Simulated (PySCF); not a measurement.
Gas-phase reaction: 2 B(OH)3 = B2O3 + 3 H2O

Computed with PySCF and rigid-rotor harmonic-oscillator thermochemistry at 1 bar. † marks an energy on the PBE0/def2-TZVP geometry and frequencies; other levels use their own. MP2 freezes the core. All species are closed-shell singlets. MP2 isn't extrapolated to the basis-set limit; its ΔH°(298 K) is 468.6 kJ in def2-SVP and 446.8 kJ in def2-TZVPP. The harmonic model lacks anharmonicity and excited electronic states, which grow with temperature; levels with a mode under 35 cm⁻¹ are left out. Internal rotation in B(OH)3 is treated as a harmonic vibration of one conformer, which makes the entropy rough. Soft modes under 120 cm⁻¹ make the harmonic entropy rough for B2O3. Warning, point group unlike the PBE0 one: B2O3 (PBE/def2-SVP).

```
level            ΔE electronic, kJ  ΔH°(298 K), kJ  ΔS°(298 K), J/K  ΔG°(1200 K), kJ
---------------  -----------------  --------------  ---------------  ---------------
HF/def2-TZVP†                  506             483              311              114
MP2/def2-SVP†                  492             469              311              100
MP2/def2-TZVPP†                470             447              311               78
PBE/def2-SVP                   524             502              314              128
PBE0/def2-TZVP                 504             481              311              112
```
ΔH° is lowest at MP2/def2-TZVPP† and highest at PBE/def2-SVP. No reference value is set beside these.
